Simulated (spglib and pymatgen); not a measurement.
Sm(MnAl₂)₄: one structure

Sm(MnAl$_{2}$)$_{4}$: tetragonal, a = 8.8330 Å, b = 8.8330 Å, c = 4.9521 Å, α = 90.00°, β = 90.00°, γ = 90.00°.

### Question
Compute d for (2 -1 -1) and (3 -1 -1) and their interplanar angle.

### Answer
d(2 -1 -1) = 3.088 Å, d(3 -1 -1) = 2.433 Å, angle between normals 11.4°; both lie in the zone [0 -1 1].

### Question
Compute d for (-1 1 2) and (3 -1 3) and their interplanar angle.

### Answer
d(-1 1 2) = 2.302 Å, d(3 -1 3) = 1.421 Å, angle between normals 50.8°; both lie in the zone [5 9 -2].

### Question
Give the spacings of the planes (-2 3 3) and (-1 -1 3) and the angle between them.

### Answer
d(-2 3 3) = 1.369 Å, d(-1 -1 3) = 1.596 Å, angle between normals 39.3°; both lie in the zone [12 3 5].

The structure is the DFT-relaxed one (GGA, GGA+U or r2SCAN) of Materials Project entry mp-972569. Worked out with spglib and pymatgen to 0.01 Å.
